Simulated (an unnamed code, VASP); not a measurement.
# Sn2Ge: VASP beside the unnamed code, part 2 of 2

Aim: how closely do two programs agree when they are given the same cell, functional and k mesh? The cell is generated by rule, not measured, and may not be a known phase. The cell is taken from a series of runs on this material, whose earlier steps may have relaxed, scaled, displaced or heated it; both programs get it as it stands.

VASP 6.6.1 and the unnamed code.

So far. Step 2 (unnamed code: single point, LDA, pair 1): The run ends at a pressure of -0.14 GPa, with forces up to 0.72 eV/Å. Step 3 (VASP: single point, LDA, pair 1): The run ends at a pressure of -0.20 GPa, with forces up to 0.72 eV/Å.

**5. VASP: single point, LDA, pair 2**

Level of this step: LDA; plane waves and PAW (Ge_d, Sn_d); invented cell (VASP).

A single point takes one fixed geometry, so differences don't come from the geometry; what else differs is listed under the comparison.

INCAR

```
SYSTEM = Sn2Ge
PREC = Accurate
ENCUT = 500
EDIFF = 1E-06
NELM = 120
ISMEAR = 1
SIGMA = 0.2
LREAL = .FALSE.
ALGO = Normal
GGA = PW92
NBANDS = 104
LORBIT = 11
LWAVE = .FALSE.
LCHARG = .FALSE.
ISIF = 2
LASPH = .TRUE.
GGA_COMPAT = .FALSE.
KPAR = 2
```

POSCAR

```
Sn2Ge
1.0
    5.8755194800      0.0000000000      0.0000000000
    0.0000000000      5.8755194800      0.0000000000
    0.0000000000      0.0000000000     11.7510389600
Ge Sn
4 8
Direct
    0.0000000000      0.0000000000      0.5000000000
    0.0000000000      0.0000000000      0.0000000000
    0.5000000000      0.5000000000      0.2500000000
    0.5000000000      0.5000000000      0.7500000000
    0.2885113471      0.2114886529      0.1250000000
    0.2114886529      0.2885113471      0.6250000000
    0.7114886529      0.7885113471      0.1250000000
    0.7885113471      0.7114886529      0.6250000000
    0.7114886529      0.2114886529      0.3750000000
    0.7885113471      0.2885113471      0.8750000000
    0.2885113471      0.7885113471      0.3750000000
    0.2114886529      0.7114886529      0.8750000000
```

KPOINTS

```
Automatic mesh
0
Gamma
6 6 4
0 0 0
```

Potentials, in the order of the species: Ge_d and Sn_d (LDA family, release 64).

The run is started by

```sh
$ mpirun -np 2 vasp_std
```

Numbers of over 12 decimals in the logs are rounded to 6 here.

The log of the run:

```text
[banner, memory and clock lines left out]
running    2 mpi-ranks, on    1 nodes
[...]
[... a notice as in an earlier step ...]

 LDA part: xc-table for (Slater(with rela. corr.)+PW92), standard interpolation
 POSCAR, INCAR and KPOINTS ok, starting setup
[...]
entering main loop
       N       E                     dE             d eps       ncg     rms          rms(c)
DAV:   1     0.215954870129E+04    0.21595E+04   -0.76993E+04  7576   0.291E+03
DAV:   2     0.467315430685E+03   -0.16922E+04   -0.16283E+04  6240   0.926E+02
DAV:   3     0.418279929257E+01   -0.46313E+03   -0.44962E+03  6424   0.284E+02
DAV:   4    -0.471970194854E+02   -0.51380E+02   -0.49988E+02  7120   0.102E+02
[...]
DAV:  13    -0.484014702452E+02   -0.36191E-05   -0.55817E-05  7016   0.628E-02    0.463E-03
DAV:  14    -0.484014724222E+02   -0.21770E-05   -0.24492E-05  6176   0.265E-02    0.246E-03
DAV:  15    -0.484014723288E+02    0.93365E-07   -0.14077E-06  4432   0.142E-02
   1 F= -.48401472E+02 E0= -.48403495E+02  d E =0.606916E-02
```

Hardware: 2 MPI ranks of AMD EPYC 7R43 (Zen 3), shared host.

From OUTCAR (step 5):

```text
  Total       -1.8290652     -1.8290652     -0.3470426      0.0000000      0.0000000      0.0000000
  in kB       -7.2238873     -7.2238873     -1.3706435      0.0000000      0.0000000      0.0000000
  external PRESSURE =      -5.2728060 kB  Pullay stress =       0.0000000 kB

 POSITION                                       TOTAL-FORCE (eV/Angst)
 -----------------------------------------------------------------------------------
      0.00000      0.00000      5.87552         0.000000      0.000000      0.000000
      0.00000      0.00000      0.00000        -0.000000      0.000000      0.000000
      2.93776      2.93776      2.93776        -0.000000      0.000000      0.000000
      2.93776      2.93776      8.81328         0.000000      0.000000      0.000000
      1.69515      1.24261      1.46888         0.667190     -0.738773      0.069235
      1.24261      1.69515      7.34440        -0.738773      0.667190      0.069235
      4.18037      4.63291      1.46888        -0.667190      0.738773      0.069235
      4.63291      4.18037      7.34440         0.738773     -0.667190      0.069235
      4.18037      1.24261      4.40664        -0.667190     -0.738773     -0.069235
      4.63291      1.69515     10.28216         0.738773      0.667190     -0.069235
      1.69515      4.63291      4.40664         0.667190      0.738773     -0.069235
      1.24261      4.18037     10.28216        -0.738773     -0.667190     -0.069235
 -----------------------------------------------------------------------------------
    total drift:                               -0.000000     -0.000000     -0.000000

  FREE ENERGIE OF THE ION-ELECTRON SYSTEM (eV)
  ---------------------------------------------------
  free  energy   TOTEN  =       -48.4014723288 eV

  energy  without entropy=      -48.4075414927  energy(sigma->0) =      -48.40349538

[... 2 parts as in an earlier step ...]

[... 1 further part left out ...]
[key lines of the parts left out:]
E-fermi :   4.2283
```

The run ends at a pressure of -0.53 GPa, with forces up to 1.00 eV/Å.

**6. The unnamed code: single point, LDA, pair 2**

The same cell, functional (in two slightly different forms), mesh and smearing now go to the unnamed code, which takes its cutoff from its data sets.

The cell is taken from a series of runs on this material, whose earlier steps may have relaxed, scaled, displaced or heated it; both programs get it as it stands.

input.yaml

```yaml
crystal:
  lattice:
    - [5.87551948, 0.0, 0.0]
    - [0.0, 5.87551948, 0.0]
    - [0.0, 0.0, 11.75103896]
  atoms:
    - { symbol: Ge, position: [0.0, 0.0, 0.5] }
    - { symbol: Ge, position: [0.0, 0.0, 0.0] }
    - { symbol: Ge, position: [0.5, 0.5, 0.25] }
    - { symbol: Ge, position: [0.5, 0.5, 0.75] }
    - { symbol: Sn, position: [0.2885113471, 0.2114886529, 0.125] }
    - { symbol: Sn, position: [0.2114886529, 0.2885113471, 0.625] }
    - { symbol: Sn, position: [0.7114886529, 0.7885113471, 0.125] }
    - { symbol: Sn, position: [0.7885113471, 0.7114886529, 0.625] }
    - { symbol: Sn, position: [0.7114886529, 0.2114886529, 0.375] }
    - { symbol: Sn, position: [0.7885113471, 0.2885113471, 0.875] }
    - { symbol: Sn, position: [0.2885113471, 0.7885113471, 0.375] }
    - { symbol: Sn, position: [0.2114886529, 0.7114886529, 0.875] }
kpoints:
  mp_grid: { grid: [6, 6, 4] }
hamiltonian:
  xc: lda
scf:
  occupations: { method: methfessel_paxton, width: 0.2 }
output:
  forces: true
  stress: true
  eigenvalues: true
```

The run is started by

```sh
$ dft run input.yaml --threads 8 --pin off --max-ram 14336MiB --backend cpu --events-out ev --progress --plain --runs-dir out
```

The log of the run:

```text
[...]
Crystal: 12 atoms, lattice volume = 405.666 Å³
Basis set: ecut = 420 eV, 7891 PW (Γ)
Bands: 101, of which v1, the nominal top of the filled ones, is band 84 counted from 1 (83 counted from 0)
Symmetry: 8 space group operations
[...]
k-points: 30 of 144 (time reversal used)
[...]
k-point 0: bands = [... 80 lower, 5.6919, 6.0456, 6.1907, 6.4818, 6.7830, 6.7830, 6.8744, 6.8744, ... 13 higher]
  k-point 1: bands = [... 80 lower, 5.4830, 5.8053, 6.0064, 6.5251, 6.5251, 6.8589, 7.2217, 7.2217, ... 13 higher]
  k-point 2: bands = [... 80 lower, 5.1911, 5.1911, 6.4177, 6.4177, 6.5380, 6.5380, 7.3196, 7.3196, ... 13 higher]
  k-point 29: bands = [... 80 lower, 5.6282, 5.6282, 6.6129, 6.6129, 7.3897, 7.3897, 7.6082, 7.6082, ... 13 higher]
[key lines of the parts left out:]
SCF converged after 7 iterations
Free energy (F): -63890.914854 eV
Fermi energy:    6.453795 eV
P = ⅓ Tr σ = -0.4707 GPa (-4.707 kbar)
```

Elapsed: 15 s, on 8 threads of Arm Neoverse V2, shared host; peak memory 2.1 GiB.

The run ends at a pressure of -0.47 GPa, with forces up to 0.99 eV/Å.

**7. Comparison**

Compared:

```
      quantity  unnamed  VASP  difference
pressure (GPa)   -0.47  -0.53       +0.06
```

Forces on 7 of the 12 atoms, those with the largest forces and the largest differences (eV/Å; atoms numbered as in POSCAR):

```
atom         unnamed x, y, z            VASP x, y, z
 Sn5    0.665, -0.736, 0.069    0.667, -0.739, 0.069
 Sn6    -0.736, 0.665, 0.069    -0.739, 0.667, 0.069
 Sn7    -0.665, 0.736, 0.069    -0.667, 0.739, 0.069
 Sn8    0.736, -0.665, 0.069    0.739, -0.667, 0.069
Sn10    0.736, 0.665, -0.069    0.739, 0.667, -0.069
Sn11    0.665, 0.736, -0.069    0.667, 0.739, -0.069
Sn12  -0.736, -0.665, -0.069  -0.739, -0.667, -0.069
```

The forces differ by 1.9 meV/Å r.m.s., which is 0.4 % of the r.m.s. force of 0.470 eV/Å (both taken over all components).

**8. VASP: single point, LDA, pair 3**

With cell and atoms fixed, the geometry can't cause a difference; cores, projectors, grids and the points listed under the comparison can.

INCAR is that of step 5.

POSCAR

```
Sn2Ge
1.0
    5.8755194800      0.0000000000      0.0000000000
    0.0000000000      5.8755194800      0.0000000000
    0.0000000000      0.0000000000     11.7510389600
Ge Sn
4 8
Direct
    0.0000000000      0.0000000000      0.5000000000
    0.0000000000      0.0000000000      0.0000000000
    0.5000000000      0.5000000000      0.2500000000
    0.5000000000      0.5000000000      0.7500000000
    0.3041565818      0.1958434182      0.1250000000
    0.1958434182      0.3041565818      0.6250000000
    0.6958434182      0.8041565818      0.1250000000
    0.8041565818      0.6958434182      0.6250000000
    0.6958434182      0.1958434182      0.3750000000
    0.8041565818      0.3041565818      0.8750000000
    0.3041565818      0.8041565818      0.3750000000
    0.1958434182      0.6958434182      0.8750000000
```

KPOINTS is that of step 5.

The run is started by

```sh
$ mpirun -np 2 vasp_std
```

The log of the run:

```text
[... set-up lines as in an earlier step ...]
 entering main loop
       N       E                     dE             d eps       ncg     rms          rms(c)
DAV:   1     0.216413902644E+04    0.21641E+04   -0.76889E+04  7496   0.291E+03
DAV:   2     0.466475475327E+03   -0.16977E+04   -0.16357E+04  6240   0.922E+02
DAV:   3     0.339650807006E+01   -0.46308E+03   -0.44908E+03  6376   0.284E+02
DAV:   4    -0.482444640581E+02   -0.51641E+02   -0.50317E+02  7088   0.102E+02
[...]
DAV:  13    -0.495257529348E+02   -0.12451E-05   -0.23343E-05  6832   0.499E-02    0.394E-03
DAV:  14    -0.495257542039E+02   -0.12690E-05   -0.11021E-05  6008   0.167E-02    0.210E-03
DAV:  15    -0.495257542625E+02   -0.58670E-07   -0.69159E-07  3904   0.698E-03
   1 F= -.49525754E+02 E0= -.49524626E+02  d E =-.338483E-02
```

OUTCAR, selected parts (step 8):

```text
  Total       -2.7092430     -2.7092430     -2.3695788      0.0000000     -0.0000000      0.0000000
  in kB      -10.7001466    -10.7001466     -9.3586443      0.0000000     -0.0000000      0.0000000
  external PRESSURE =     -10.2529792 kB  Pullay stress =       0.0000000 kB

 POSITION                                       TOTAL-FORCE (eV/Angst)
 -----------------------------------------------------------------------------------
      0.00000      0.00000      5.87552         0.000000      0.000000      0.000000
      0.00000      0.00000      0.00000        -0.000000      0.000000      0.000000
      2.93776      2.93776      2.93776         0.000000      0.000000      0.000000
      2.93776      2.93776      8.81328         0.000000      0.000000      0.000000
      1.78708      1.15068      1.46888         0.687871     -0.882869      0.133691
      1.15068      1.78708      7.34440        -0.882869      0.687871      0.133691
      4.08844      4.72484      1.46888        -0.687871      0.882869      0.133691
      4.72484      4.08844      7.34440         0.882869     -0.687871      0.133691
      4.08844      1.15068      4.40664        -0.687871     -0.882869     -0.133691
      4.72484      1.78708     10.28216         0.882869      0.687871     -0.133691
      1.78708      4.72484      4.40664         0.687871      0.882869     -0.133691
      1.15068      4.08844     10.28216        -0.882869     -0.687871     -0.133691
 -----------------------------------------------------------------------------------
    total drift:                               -0.000000     -0.000000     -0.000000

  FREE ENERGIE OF THE ION-ELECTRON SYSTEM (eV)
  ---------------------------------------------------
  free  energy   TOTEN  =       -49.5257542625 eV

  energy  without entropy=      -49.5223694318  energy(sigma->0) =      -49.52462599

[... 2 parts as in an earlier step ...]

[... 1 further part left out ...]
[key lines of the parts left out:]
E-fermi :   4.2243
```

The run ends at a pressure of -1.03 GPa, with forces up to 1.1 eV/Å.

**9. The unnamed code: single point, LDA, pair 3**

The same cell, functional (in two slightly different forms), mesh and smearing now go to the unnamed code, which takes its cutoff from its data sets.

The cell is taken from a series of runs on this material, whose earlier steps may have relaxed, scaled, displaced or heated it; both programs get it as it stands.

input.yaml

```yaml
crystal:
  lattice:
    - [5.87551948, 0.0, 0.0]
    - [0.0, 5.87551948, 0.0]
    - [0.0, 0.0, 11.75103896]
  atoms:
    - { symbol: Ge, position: [0.0, 0.0, 0.5] }
    - { symbol: Ge, position: [0.0, 0.0, 0.0] }
    - { symbol: Ge, position: [0.5, 0.5, 0.25] }
    - { symbol: Ge, position: [0.5, 0.5, 0.75] }
    - { symbol: Sn, position: [0.3041565818, 0.1958434182, 0.125] }
    - { symbol: Sn, position: [0.1958434182, 0.3041565818, 0.625] }
    - { symbol: Sn, position: [0.6958434182, 0.8041565818, 0.125] }
    - { symbol: Sn, position: [0.8041565818, 0.6958434182, 0.625] }
    - { symbol: Sn, position: [0.6958434182, 0.1958434182, 0.375] }
    - { symbol: Sn, position: [0.8041565818, 0.3041565818, 0.875] }
    - { symbol: Sn, position: [0.3041565818, 0.8041565818, 0.375] }
    - { symbol: Sn, position: [0.1958434182, 0.6958434182, 0.875] }
kpoints:
  mp_grid: { grid: [6, 6, 4] }
hamiltonian:
  xc: lda
scf:
  occupations: { method: methfessel_paxton, width: 0.2 }
output:
  forces: true
  stress: true
  eigenvalues: true
```

The run is started by

```sh
$ dft run input.yaml --threads 8 --pin off --max-ram 14336MiB --backend cpu --events-out ev --progress --plain --runs-dir out
```

The log of the run:

```text
[...]
Crystal: 12 atoms, lattice volume = 405.666 Å³
Basis set: ecut = 420 eV, 7891 PW (Γ)
Bands: 101, of which v1, the nominal top of the filled ones, is band 84 counted from 1 (83 counted from 0)
Symmetry: 8 space group operations
[...]
k-points: 30 of 144 (time reversal used)
[...]
k-point 0: bands = [... 80 lower, 5.6339, 5.8982, 6.0783, 6.5181, 6.5181, 6.5238, 6.9707, 6.9707, ... 13 higher]
  k-point 1: bands = [... 80 lower, 5.2699, 5.6574, 6.1521, 6.3586, 6.3586, 6.9566, 7.2754, 7.2754, ... 13 higher]
  k-point 2: bands = [... 80 lower, 5.1087, 5.1087, 6.2631, 6.2631, 6.6522, 6.6522, 7.6148, 7.6148, ... 13 higher]
  k-point 29: bands = [... 80 lower, 5.5321, 5.5321, 6.6392, 6.6392, 7.3631, 7.3631, 7.4297, 7.4297, ... 13 higher]
[key lines of the parts left out:]
SCF converged after 7 iterations
Free energy (F): -63892.033553 eV
Fermi energy:    6.448923 eV
P = ⅓ Tr σ = -0.9718 GPa (-9.718 kbar)
```

Wall time 15 s (8 threads of Arm Neoverse V2, shared host); peak memory 2.1 GiB.

The run ends at a pressure of -0.97 GPa, with forces up to 1.1 eV/Å.

**10. Side by side**

The two programs side by side:

```
      quantity  unnamed  VASP  difference
pressure (GPa)   -0.97  -1.03       +0.05
```

Forces on 7 of the 12 atoms, those with the largest forces and the largest differences (eV/Å; atoms numbered as in POSCAR):

```
atom         unnamed x, y, z            VASP x, y, z
 Sn5    0.684, -0.877, 0.134    0.688, -0.883, 0.134
 Sn6    -0.877, 0.684, 0.134    -0.883, 0.688, 0.134
 Sn7    -0.684, 0.877, 0.134    -0.688, 0.883, 0.134
 Sn8    0.877, -0.684, 0.134    0.883, -0.688, 0.134
Sn10    0.877, 0.684, -0.134    0.883, 0.688, -0.134
Sn11    0.684, 0.877, -0.134    0.688, 0.883, -0.134
Sn12  -0.877, -0.684, -0.134  -0.883, -0.688, -0.134
```

The forces differ by 3.3 meV/Å r.m.s., which is 0.6 % of the r.m.s. force of 0.531 eV/Å (both taken over all components).

**11. What came out**

```
r.m.s. force difference (single point, LDA, pair 1) : 0.32 % of the r.m.s. force
r.m.s. force difference (single point, LDA, pair 2) : 0.40 % of the r.m.s. force
r.m.s. force difference (single point, LDA, pair 3) : 0.63 % of the r.m.s. force
```

In words: The r.m.s. force difference is 0.63 % of the r.m.s. force (single point, LDA, pair 3), within the 3 % picked in this series as the mark of a large difference. 1 further pair of this series is not shown here. Such differences can come from data sets, numerical settings and the points named under the comparisons, not from the functional's error against experiment.

[Lines on the potential files, build, host, timing and source positions are cut from VASP's logs without a mark.]

[Logs are printed without paths, hosts, clocks, repeated set-up lines and the standing remarks that a program may print on its own settings, such as how far it seeks lower states.]

[Hosts, paths, dates, database ids (printed as entryN), source tags and the programs' standing remarks are cut or masked in the printed files.]

[VASP runs that did not converge can be left out without a line of their own.]
